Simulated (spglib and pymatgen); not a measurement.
**Cu10Sb3: a form to analyse**

This cell was written in a non-standard basis with a shifted origin.

```xyz
26
Lattice="-10.0765 0.0000 0.0000 15.1148 -8.7265 0.0000 5.0383 8.7265 4.3022" Properties=species:S:1:pos:R:3 pbc="T T T"
Cu     2.3491     4.7135     4.2514
Cu     9.7563    -0.3856     2.1003
Cu     7.0317     5.9461     4.2514
Cu    18.7370     0.6260     4.2514
Cu     1.4566     7.2205     4.2514
Cu     5.0462    -1.8396     2.1003
Cu     5.0461     3.9781     4.2514
Cu    -1.0878     2.0808     2.1003
Cu    -4.0171     2.8903     2.1003
Cu    15.8344     1.2745     4.2514
Cu     9.6491     5.4655     4.2514
Cu    -6.4789     3.6444     2.1003
Cu    10.4127     2.5240     4.2514
Cu    10.5199    -3.3272     2.1003
Cu    11.1803     0.0575     4.2514
Cu    -1.0053     7.9746     4.2514
Cu     4.3346     0.8638     2.1003
Cu    13.1373    -3.8077     2.1003
Cu     1.4320     1.5123     2.1003
Cu     7.7434    -2.5751     2.1003
Sb     4.2967     6.6327     4.2514
Sb    13.1985     2.0016     4.2514
Sb     6.9705     0.1367     2.1003
Sb     0.7575     4.2322     2.1003
Sb     2.3725    -1.1614     2.1003
Sb     7.7200     3.2998     4.2514
```

Determine the space group and list the independent atoms.

Hexagonal, point group 6/m, Pearson symbol hP26; the primitive cell holds 26 atoms. Sites, in one of the equivalent choices of origin:

Space group P6₃/m (No. 176); a = 10.0765 Å, b = 10.0765 Å, c = 4.3022 Å, α = 90.00°, β = 90.00°, γ = 120.00°

| atom | site | symmetry | x | y | z |
|---|---|---|---|---|---|
| Cu | 2d | -6.. | 0.6667 | 0.3333 | 0.2500 |
| Cu | 6h | m.. | 0.1159 | 0.1667 | 0.2500 |
| Cu | 6h | m.. | 0.5824 | 0.0235 | 0.2500 |
| Cu | 6h | m.. | 0.2087 | 0.5038 | 0.2500 |
| Sb | 6h | m.. | 0.3625 | 0.1069 | 0.2500 |

Structure: Materials Project mp-2004, relaxed with DFT. By spglib and pymatgen, symprec 0.01 Å.
